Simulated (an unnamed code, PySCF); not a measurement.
Series Al-XY, Y = fluoro, computed as singlets and as triplets. Isolated molecules, 0 K electronic values unless said otherwise. One relaxed conformer stands for each flexible species; it need not be the lowest. Strings in code marks are SMILES.

Quantity: adiabatic spin-state energy, in kcal/mol. HF references are unrestricted for open shells and restricted for singlets. The restricted reference of `[F][Al-][Cl]`, `[OH][Al-][F]`, `[F][Al-][SH]` and `[F][AlH-]` is unstable towards unrestricted orbitals. Levels without diffuse functions put anions too high.

Level 1: frozen-core CCSD(T)/aug-cc-pVQZ // PBE0-D3(BJ)/def2-TZVPD (unnamed code)
Level 2: PBE-D3(BJ)/def2-TZVPD // PBE0-D3(BJ)/def2-TZVPD (PySCF)
Level 3: B3LYP/3-21G // PBE0-D3(BJ)/def2-TZVPD (PySCF)
Level 4: frozen-core MP2/6-31G* // PBE0-D3(BJ)/def2-TZVPD (PySCF)

```tsv
species	level 2	level 3	level 4
`[OH][Al-][F]`: multiplicity 3 minus multiplicity 1	44.9	54.4	45.3
`[F][AlH-]`: multiplicity 3 minus multiplicity 1	25.4	30.5	23.1
`[F][Al-][Cl]`: multiplicity 3 minus multiplicity 1	45.1	55.9	44.8
`[F][Al-][SH]`: multiplicity 3 minus multiplicity 1	38.8	47.8	39.1
```

Task: What does level 1 give for each?

Result: 
- `[OH][Al-][F]`: multiplicity 3 minus multiplicity 1: 42.5
- `[F][AlH-]`: multiplicity 3 minus multiplicity 1: 24.7
- `[F][Al-][Cl]`: multiplicity 3 minus multiplicity 1: 44.8
- `[F][Al-][SH]`: multiplicity 3 minus multiplicity 1: 40.1
